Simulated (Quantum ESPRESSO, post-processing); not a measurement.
# SiC(10-10), H on both faces: a series in the number of layers, part 5 of 11

What law, if any, do the results for SiC(10-10), H on both faces follow against the number of layers?

Quantum ESPRESSO 7.5; plane-wave DFT, PBE, GBRV ultrasoft pseudopotentials.

So far. Step 2 (Variable-cell relaxation of the reference):  The last row is no step: it is a fresh SCF in the final cell with a new plane-wave basis, -0 meV from the row before. Step 4 (Relaxation with pw.x, 2 layers): The relaxation lowers the energy by 4 meV an atom.

### 7. Self-consistent run, 2 layers: field 0.1 V/Å

The same atoms in a field; the change of the dipole measures the screening.

m0.f1.in reads:

```
&control
  prefix = 'm0.f1'
  outdir = './out'
  pseudo_dir = './pseudo'
  calculation = 'scf'
  tprnfor = .true.
  tefield = .true.
  dipfield = .true.
/
&system
  ibrav = 0
  nat = 12
  ntyp = 3
  ecutwfc = 40
  ecutrho = 200
  occupations = 'smearing'
  smearing = 'fd'
  degauss = 0.002
  edir = 3
  emaxpos = 0.97
  eopreg = 0.04
  eamp = 0.00194469
  nbnd = 22
/
&electrons
  conv_thr = 1e-09
  mixing_beta = 0.4
  electron_maxstep = 120
  mixing_mode = 'plain'
  startingpot = 'file'
/
ATOMIC_SPECIES
  H   1.0080  h_pbe_v1.4.uspp.F.UPF
  Si  28.0850  si_pbe_v1.uspp.F.UPF
  C   12.0110  c_pbe_v1.2.uspp.F.UPF
CELL_PARAMETERS angstrom
  3.09138715100000 0.00000000000000 0.00000000000000
  0.00000000000000 5.07286053700000 0.00000000000000
  0.00000000000000 0.00000000000000 22.34554347828724
ATOMIC_POSITIONS crystal
  H   0.500000000000 0.411977996600 0.357094811700
  H   0.500000000000 0.943008944000 0.374886000700
  Si  0.500000000000 0.500759623400 0.421271191100
  C   0.500000000000 0.872738144600 0.421759761600
  Si  0.000000000000 -0.000154633500 0.459970253400
  C   0.000000000000 0.373561331300 0.460134266700
  Si  0.000000000000 0.499845366500 0.540029746600
  C   0.000000000000 0.873561331300 0.539865733300
  Si  0.500000000000 0.000759623400 0.578728808900
  C   0.500000000000 0.372738144600 0.578240238400
  H   0.500000000000 0.443008944000 0.625113999300
  H   0.500000000000 0.911977996600 0.642905188300
K_POINTS automatic
  8 4 1 0 0 0
```

Launch:

```sh
> cp -r out/m0.f0.save out/m0.f1.save
> OMP_NUM_THREADS=1 mpirun -n 4 pw.x -nk 2 -in m0.f1.in > m0.f1.out
```

Log:

```text
[banner, memory and clock lines left out]
Program PWSCF v.7.5 starts
[citation notice left out]

[...]
bravais-lattice index     =            0
     lattice parameter (alat)  =       5.8419  a.u.
     unit-cell volume          =    2364.7969 (a.u.)^3
     number of atoms/cell      =           12
     number of atomic types    =            3
     number of electrons       =        36.00
     number of Kohn-Sham states=           22
     kinetic-energy cutoff     =      40.0000  Ry
     charge density cutoff     =     200.0000  Ry
     scf convergence threshold =      1.0E-09
     mixing beta               =       0.4000
     number of iterations used =            8  plain     mixing
     Exchange-correlation= SLA  PW   PBE  PBE
                           (   1   4   3   4   0   0   0)

[...]
PseudoPot. # 1 for H  read from file:
     ./pseudo/h_pbe_v1.4.uspp.F.UPF
     Pseudo is Ultrasoft, Zval =  1.0
     Generated by new atomic code, or converted to UPF format
     Using radial grid of  615 points,  2 beta functions with:
                l(1) =   0
                l(2) =   0
     Q(r) pseudized with  8 coefficients,  rinner =    0.700

     PseudoPot. # 2 for Si read from file:
     ./pseudo/si_pbe_v1.uspp.F.UPF
     Pseudo is Ultrasoft + core correction, Zval =  4.0
     Generated by new atomic code, or converted to UPF format
     Using radial grid of  899 points,  6 beta functions with:
                l(1) =   0
                l(2) =   0
                l(3) =   1
                l(4) =   1
                l(5) =   2
                l(6) =   2
     Q(r) pseudized with  8 coefficients,  rinner =    0.900   0.900   0.900
                                                       0.900   0.900

     PseudoPot. # 3 for C  read from file:
     ./pseudo/c_pbe_v1.2.uspp.F.UPF
     Pseudo is Ultrasoft + core correction, Zval =  4.0
     Generated by new atomic code, or converted to UPF format
     Using radial grid of  721 points,  4 beta functions with:
                l(1) =   0
                l(2) =   0
                l(3) =   1
                l(4) =   1
     Q(r) pseudized with  8 coefficients,  rinner =    1.100   1.100   1.100

     atomic species   valence    mass     pseudopotential
     H                 1.00     1.00800     H ( 1.00)
     Si                4.00    28.08500     Si( 1.00)
     C                 4.00    12.01100     C ( 1.00)

     No symmetry found

[...]
number of k points=    18  Fermi-Dirac smearing, width (Ry)=  0.0020
[...]
Dense  grid:   112871 G-vectors     FFT dimensions: (  27,  45, 192)

     Smooth grid:    80859 G-vectors     FFT dimensions: (  24,  40, 180)

     The initial density is read from file :
     ./out/m0.f1.save/charge-density

     negative rho (up, down):  1.417E-03 0.000E+00

     Adding external electric field

     Computed dipole along edir(3) :
        Dipole                0.0000 Ry au,          0.0000 Debye
        Dipole field          0.0000 Ry au,

        E field amplitude [Ha a.u.]:  1.9447E-03
        Potential amp.        0.1577 Ry
        Total length         40.5379 bohr

     Starting wfcs are   36 randomized atomic wfcs

     per-process dynamical memory:    60.5 Mb

     Self-consistent Calculation

     iteration #  1     ecut=    40.00 Ry     beta= 0.40
     Davidson diagonalization with overlap
     c_bands:  2 eigenvalues not converged
     c_bands:  1 eigenvalues not converged
     c_bands:  1 eigenvalues not converged
     c_bands:  1 eigenvalues not converged
     c_bands:  1 eigenvalues not converged
     c_bands:  2 eigenvalues not converged
     c_bands:  1 eigenvalues not converged
     c_bands:  1 eigenvalues not converged
     ethr =  1.00E-05,  avg # of iterations = 17.3

     negative rho (up, down):  1.418E-03 0.000E+00

     Adding external electric field

     Computed dipole along edir(3) :
        Dipole                0.1868 Ry au,          0.4748 Debye
        Dipole field          0.0010 Ry au,

        E field amplitude [Ha a.u.]:  1.9447E-03
        Potential amp.        0.0772 Ry
        Total length         40.5379 bohr

     total energy              =     -89.13743333 Ry
     estimated scf accuracy    <       0.00402774 Ry

     iteration #  2     ecut=    40.00 Ry     beta= 0.40
[...]
negative rho (up, down):  1.419E-03 0.000E+00

[...]
Dipole                0.0948 Ry au,          0.2410 Debye
[...]
E field amplitude [Ha a.u.]:  1.9447E-03
[...]
total energy              =     -89.13852461 Ry
     estimated scf accuracy    <       0.00522034 Ry

     iteration #  3     ecut=    40.00 Ry     beta= 0.40
[...]
negative rho (up, down):  1.418E-03 0.000E+00

[...]
Dipole                0.0915 Ry au,          0.2325 Debye
[...]
E field amplitude [Ha a.u.]:  1.9447E-03
[...]
total energy              =     -89.13924078 Ry
     estimated scf accuracy    <       0.00001943 Ry

     iteration #  4     ecut=    40.00 Ry     beta= 0.40
[...]
negative rho (up, down):  1.418E-03 0.000E+00

[...]
Dipole                0.0954 Ry au,          0.2424 Debye
[...]
E field amplitude [Ha a.u.]:  1.9447E-03
[...]
total energy              =     -89.13926594 Ry
     estimated scf accuracy    <       0.00000980 Ry

     iteration #  5     ecut=    40.00 Ry     beta= 0.40
[...]
negative rho (up, down):  1.417E-03 0.000E+00

[...]
Dipole                0.0969 Ry au,          0.2463 Debye
[...]
E field amplitude [Ha a.u.]:  1.9447E-03
[...]
total energy              =     -89.13926692 Ry
     estimated scf accuracy    <       0.00000037 Ry

     iteration #  6     ecut=    40.00 Ry     beta= 0.40
[...]
negative rho (up, down):  1.417E-03 0.000E+00

[...]
Dipole                0.0967 Ry au,          0.2457 Debye
[...]
E field amplitude [Ha a.u.]:  1.9447E-03
[...]
total energy              =     -89.13926706 Ry
     estimated scf accuracy    <       0.00000017 Ry

     iteration #  7     ecut=    40.00 Ry     beta= 0.40
[...]
negative rho (up, down):  1.417E-03 0.000E+00

[...]
Dipole                0.0965 Ry au,          0.2453 Debye
[...]
E field amplitude [Ha a.u.]:  1.9447E-03
[...]
total energy              =     -89.13926707 Ry
     estimated scf accuracy    <       0.00000001 Ry

     iteration #  8     ecut=    40.00 Ry     beta= 0.40
[...]
negative rho (up, down):  1.417E-03 0.000E+00

[...]
Dipole                0.0967 Ry au,          0.2457 Debye
[...]
E field amplitude [Ha a.u.]:  1.9447E-03
[...]
total energy              =     -89.13926708 Ry
     estimated scf accuracy    <       0.00000002 Ry

     iteration #  9     ecut=    40.00 Ry     beta= 0.40
[...]
negative rho (up, down):  1.417E-03 0.000E+00

[...]
Dipole                0.0967 Ry au,          0.2458 Debye
[...]
E field amplitude [Ha a.u.]:  1.9447E-03
[...]
total energy              =     -89.13926708 Ry
     estimated scf accuracy    <          2.0E-09 Ry

     iteration # 10     ecut=    40.00 Ry     beta= 0.40
[...]
negative rho (up, down):  1.417E-03 0.000E+00

[...]
Dipole                0.0967 Ry au,          0.2457 Debye
[...]
E field amplitude [Ha a.u.]:  1.9447E-03
[...]
End of self-consistent calculation

          k = 0.0000 0.0000 0.0000 ( 10081 PWs)   bands (ev):

   -16.1570 -14.6635 -12.8200 -12.2329  -9.3568  -9.2196  -7.4581  -7.4309
    -6.6881  -5.0373  -4.1087  -3.9600  -3.3968  -3.0513  -2.1761  -2.1133
    -1.8388  -1.4171   2.0781   2.4441   2.8805   3.2295

          k = 0.0000 0.1523 0.0000 ( 10087 PWs)   bands (ev):

   -15.8658 -14.4280 -13.6936 -12.7048  -9.3721  -8.2903  -7.7795  -6.4930
    -6.3912  -5.2937  -3.8866  -3.8208  -3.1735  -2.8609  -2.6331  -2.5048
    -2.3788  -1.7174   2.2653   2.3469   2.8364   3.2006

[...]
the Fermi energy is    -0.6810 ev

!    total energy              =     -89.13926708 Ry
     estimated scf accuracy    <          1.1E-10 Ry
     smearing contrib. (-TS)   =      -0.00000000 Ry
     internal energy E=F+TS    =     -89.13926708 Ry

     The total energy is F=E-TS. E is the sum of the following terms:
     one-electron contribution =   -1089.21874651 Ry
     hartree contribution      =     553.18676714 Ry
     xc contribution           =     -35.15623834 Ry
     ewald contribution        =     482.04927693 Ry
     electric field correction =      -0.00032631 Ry

     convergence has been achieved in  10 iterations

     negative rho (up, down):  1.417E-03 0.000E+00

     Forces acting on atoms (cartesian axes, Ry/au):

     atom    1 type  1   force =    -0.00000000   -0.00013418   -0.00055389
     atom    2 type  1   force =    -0.00000000    0.00030938    0.00011898
     atom    3 type  2   force =    -0.00000001   -0.00052953    0.00145746
     atom    4 type  3   force =     0.00000000   -0.00061417   -0.00092629
     atom    5 type  2   force =    -0.00000000    0.00026898    0.00192660
     atom    6 type  3   force =     0.00000001    0.00030331   -0.00199337
     atom    7 type  2   force =     0.00000000    0.00061885    0.00132768
     atom    8 type  3   force =    -0.00000000    0.00045109   -0.00129308
     atom    9 type  2   force =     0.00000000   -0.00065156    0.00184856
     atom   10 type  3   force =     0.00000000   -0.00020311   -0.00101469
     atom   11 type  1   force =    -0.00000001    0.00014484   -0.00014673
     atom   12 type  1   force =    -0.00000000    0.00003610   -0.00075123

     Total force =     0.004633     Total SCF correction =     0.000027

[...]
```

It took 30 s on 4 MPI ranks of Arm Neoverse V1, shared host; peak memory 0.47 GiB; 2 min of CPU time.

Numbers from this step:

- free energy: -1212.8015 eV
- Fermi energy: -0.681 eV
- dipole along the normal: 0.05115 e·Å
- valence top, on the run's zero: -1.417 eV
- conduction bottom, on the run's zero: 2.078 eV
- gap by band count: 3.495 eV

### 8. Potential by pp.x, 2 layers

m0.f1.pot.in reads:

```
&inputpp
  prefix = 'm0.f1'
  outdir = './out'
  filplot = 'm0.f1.pot.dat'
  plot_num = 11
/
```

Launch:

```sh
> OMP_NUM_THREADS=1 mpirun -n 4 pp.x -in m0.f1.pot.in > m0.f1.pot.out
```

Log:

```text
[banner, memory and clock lines left out]
Program POST-PROC v.7.5 starts
[citation notice left out]

[...]
./out/m0.f1.save/

[...]
negative rho (up, down):  1.417E-03 0.000E+00

     Adding external electric field

     Computed dipole along edir(3) :
        Dipole                0.0967 Ry au,          0.2457 Debye
        Dipole field          0.0005 Ry au,

        E field amplitude [Ha a.u.]:  1.9447E-03
        Potential amp.        0.1160 Ry
        Total length         40.5379 bohr

     Calling punch_plot, plot_num =  11

     Adding external electric field

     Computed dipole along edir(3) :
        Dipole                0.0967 Ry au,          0.2457 Debye
        Dipole field          0.0005 Ry au,

        E field amplitude [Ha a.u.]:  1.9447E-03
        Potential amp.        0.1160 Ry
        Total length         40.5379 bohr

     Writing data to file  m0.f1.pot.dat
     Message from routine chdens:
     namelist plot not found or invalid, exiting
```

Run time: 1 s. Hardware: 4 MPI ranks; peak memory 0.12 GiB; 3.7 s of CPU time.

This step gave:

- slope of the potential above: 0.1000 eV/Å
- upper vacuum line continued to the top atoms, over the valence top: 5.107 eV
- slope of the potential below: 0.10000 eV/Å
- lower vacuum line continued to the bottom atoms, over the valence top: 5.059 eV

Electrostatic potential energy of an electron, with the sawtooth; zero at the highest filled level of the SCF mesh. Table of potential energy, planar mean by z:

```
z (Å)  potential energy, planar mean (eV)
  0.0                                4.67
  0.5                                4.31
  1.0                                4.36
  1.5                                4.41
  2.0                                4.46
  2.5                                4.51
  3.0                                4.56
  3.5                                4.61
  4.0                                4.66
  4.5                                4.71
  5.0                                4.76
  5.5                                4.81
  6.0                                4.85
  6.5                                4.88
  7.0                                4.80
  7.5                                4.26
  8.0                                2.56
  8.5                                1.12
  9.0                               -4.95
  9.5                               -11.6
 10.0                               -11.8
 10.5                               -8.86
 11.0                              -0.965
 11.5                               -2.73
 12.0                               -10.9
 12.5                               -11.6
 13.0                               -10.6
 13.5                               -2.08
 14.0                                1.74
 14.5                                3.23
 15.0                                4.74
 15.5                                5.13
 16.0                                5.25
 16.5                                5.32
 17.0                                5.37
 17.5                                5.42
 18.0                                5.47
 18.5                                5.52
 19.0                                5.57
 19.5                                5.62
 20.0                                5.67
 20.5                                5.72
 21.0                                5.77
 21.5                                5.82
 22.0                                5.27
```

The slope in the vacuum is 0.100 eV/Å for an applied 0.10 V/Å, as it should be.

### 9. Response between 0 and 0.1 V/A, ions held, 2 layers

The polarisability follows from the two dipoles.

Numbers from this step:

* change of slope in the vacuum: 0.10000 eV/Å
* polarisability a cell: 7.366 Å³
* sheet polarisability 4πα/A: 5.902 Å

Table of change of the potential energy, second field less first by z:

z (Å), change of the potential energy, second field less first (eV) and a bar from the least value:
```
        0     -0.411 #######
        1     -0.722 
        2     -0.622 ##
        3     -0.522 ####
        4     -0.422 ######
        5     -0.322 #########
        6     -0.222 ###########
        7     -0.127 #############
        8     -0.060 ##############
        9     -0.031 ###############
       10     -0.020 ###############
       11     -0.003 ###############
       12      0.016 ################
       13      0.024 ################
       14      0.048 ################
       15      0.100 #################
       16      0.189 ###################
       17      0.288 #####################
       18      0.388 ########################
       19      0.488 ##########################
       20      0.588 ############################
       21      0.688 ##############################
       22      0.191 ###################
```

[end of part 5 of 11]

[Logs are printed without paths, hosts, clocks, repeated set-up lines and the standing remarks that a program may print on its own settings, such as how far it seeks lower states.]

[Hosts, paths, dates, database ids (printed as entryN), source tags and the programs' standing remarks are cut or masked in the printed files.]

[Maps of the electrostatic potential energy from the unnamed code leave out the sawtooth potential of an applied field or a dipole correction, so their vacuum need not be flat; planar profiles and work functions include it.]
